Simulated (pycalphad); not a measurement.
Phase fractions of Al-90.01Sn (wt.%)

All values are pycalphad results on the COST 507 light-alloy database (1999) (1 atm), not direct measurements. The database dates from 1999; later assessments differ in places, in temperatures and in the compounds included. Phase fractions are per mole of atoms.

```tsv
T (K)	liquid	fcc	bct (Sn)
800	1.000	-	-
750	0.863	0.137	-
700	0.788	0.212	-
650	0.742	0.258	-
600	0.714	0.286	-
550	0.696	0.304	-
500	-	0.321	0.679
450	-	0.325	0.675
400	-	0.327	0.673
350	-	0.327	0.673
```
